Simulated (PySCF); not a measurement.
Gas-phase reaction: 2 SbF5 + 3 Br2 ⇌ 2 SbBr3 + 5 F2

Computed with PySCF and rigid-rotor harmonic-oscillator thermochemistry at 1 bar. † marks an energy on the PBE0/def2-TZVP geometry and frequencies; other levels use their own. MP2 and CCSD(T) freeze the core. All species are closed-shell singlets. B3LYP is the form with VWN-RPA correlation. Sb: scalar-relativistic def2 core potential, no spin-orbit coupling. Br: all electrons, no relativistic terms. MP2 isn't extrapolated to the basis-set limit. CCSD(T) isn't extrapolated to the basis-set limit.

| level | ΔH°(298 K), kJ |
|---|---|
| B3LYP/def2-TZVP† | 1951 |
| CCSD(T)/def2-SVP† | 1798 |
| CCSD(T)/def2-TZVPP† | 1998 |
| MP2/def2-TZVPP† | 2089 |
| PBE/def2-SVP | … |
| PBE0/def2-QZVP† | … |
| PBE0/def2-SVP† | … |
| r2SCAN/def2-TZVP† | 2005 |
| LDA/def2-TZVP† | … |
| ωB97M-V/def2-TZVP† | 2016 |
| ωB97X-V/def2-TZVP† | 2033 |

Q: Complete the blanks.

A: 
- PBE/def2-SVP, ΔH°(298 K), kJ: 1694
- PBE0/def2-QZVP†, ΔH°(298 K), kJ: 2024
- PBE0/def2-SVP†, ΔH°(298 K), kJ: 1732
- LDA/def2-TZVP†, ΔH°(298 K), kJ: 1991
